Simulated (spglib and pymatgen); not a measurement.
Film: Tb(FeSi)2, I4/mmm (No. 139), a = b = 3.9527 Å, c = 9.4416 Å, α = β = γ = 90.00°.

Substrate: Si, Fd-3m, origin choice 1 (No. 227), a = b = c = 5.4437 Å, α = β = γ = 90.00°; face (111).

### Question
Find a small coincidence cell for low-index faces of Tb(FeSi)2 on Si (111), and its misfit.

### Answer
Several could match; the one computed here: lattice matching after Zur and McGill, cells up to 250 Å², about 3 % in length and 1 % in angle, strain as put on the film; geometry alone, chemistry at the interface ignored.

```tsv
film face	film meshes	substrate meshes	area (Å²)	side 1 (Å)	side 2 (Å)	angle (°)	strain 1 (%)	strain 2 (%)
(001)	5	6	77.0	3.85	20.00	90.0	-2.6	+1.2
(100)	5	14	179.6	3.85	46.67	90.0	-2.6	-1.1
(110)	none	–	–	–	–	–	–	–
(101)	4	6	77.0	3.85	20.00	90.0	-2.6	-2.3
```

Si: The structure is the DFT-relaxed one (GGA, GGA+U or r2SCAN) of Materials Project entry mp-149.

Structure: Materials Project mp-5399, relaxed with DFT. (spglib and pymatgen; tolerance 0.01 Å.)
